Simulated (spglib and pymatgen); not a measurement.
**Cs3SnPSe7 in P-1**

Space group P-1 (No. 2); a = 7.745 Å, b = 10.249 Å, c = 12.763 Å, α = 79.53°, β = 88.33°, γ = 69.68°

```csv
atom,site,symmetry,x,y,z
Cs,2i,1,0.3306,0.3807,0.5985
Cs,2i,1,0.6267,0.6879,0.0215
Cs,2i,1,0.9434,0.0287,0.2000
Sn,2i,1,0.4049,0.0765,0.3664
P,2i,1,0.2196,0.5583,0.2220
Se,2i,1,0.6740,0.0951,0.4727
Se,2i,1,0.5310,0.0165,0.8023
Se,2i,1,0.0765,0.2694,0.3724
Se,2i,1,0.0321,0.4262,0.2062
Se,2i,1,0.1436,0.6685,0.3565
Se,2i,1,0.1334,0.6913,0.0622
Se,2i,1,0.5032,0.4073,0.2364
```

Q: Expand the sites to the full conventional cell.

A: 24 atoms, in fractional coordinates:

```
atom       x       y       z
----  ------  ------  ------
Cs    0.3306  0.3807  0.5985
Cs    0.6694  0.6193  0.4015
Cs    0.3733  0.3121  0.9785
Cs    0.6267  0.6879  0.0215
Cs    0.0566  0.9713  0.8000
Cs    0.9434  0.0287  0.2000
Sn    0.4049  0.0765  0.3664
Sn    0.5951  0.9235  0.6336
P     0.2196  0.5583  0.2220
P     0.7804  0.4417  0.7780
Se    0.3260  0.9049  0.5273
Se    0.6740  0.0951  0.4727
Se    0.4690  0.9835  0.1977
Se    0.5310  0.0165  0.8023
Se    0.0765  0.2694  0.3724
Se    0.9235  0.7306  0.6276
Se    0.0321  0.4262  0.2062
Se    0.9679  0.5738  0.7938
Se    0.1436  0.6685  0.3565
Se    0.8564  0.3315  0.6435
Se    0.1334  0.6913  0.0622
Se    0.8666  0.3087  0.9378
Se    0.4968  0.5927  0.7636
Se    0.5032  0.4073  0.2364
```

The structure is the DFT-relaxed one (GGA, GGA+U or r2SCAN) of Materials Project entry mp-1191952. Worked out with spglib and pymatgen to 0.01 Å.
